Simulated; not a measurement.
# Zigzag nanotubes of BN (monolayer of hexagonal BN): energy of curvature

Method: PBE (plane waves to 420 eV, PAW).

Model cells with vacuum, atoms relaxed in the symmetry of the start, period relaxed; no spin polarisation, no spin-orbit coupling. d is the diameter as rolled. Energies count from the flat sheet. 9 of 14 runs at hand, spread evenly through the series. Cells whose bonds changed on relaxing and tubes under 5 Å are not counted.

```
tube    d (Å)  energy over the sheet (eV/atom)    fit  residual
------  -----  -------------------------------  -----  --------
(7,0)    5.60                            0.169  0.169     0.000
(10,0)   8.00                            0.083  0.083     0.000
(12,0)   9.60                            0.058  0.058     0.000
(13,0)  10.39                            0.049  0.049     0.000
(16,0)  12.79                            0.032  0.032     0.000
(18,0)  14.39                            0.026  0.026     0.000
(19,0)  15.19                            0.023  0.023     0.000
(22,0)  17.59                            0.017  0.017     0.000
```

Least squares on these 8 rows with b/d² gives b = 5.304; the standard error (residuals over rows less coefficients) is 0.0003 eV/atom. It is the least of the forms tried; the others: a + b/d^2, 0.0003 eV/atom.

Question: One run of the series is withheld: (9,0), d (Å) 7.20. What does the fit predict for it, and what does the run give?

Answer: The fit gives 0.102 eV/atom; the run gives 0.102 eV/atom. They agree to the digits shown.
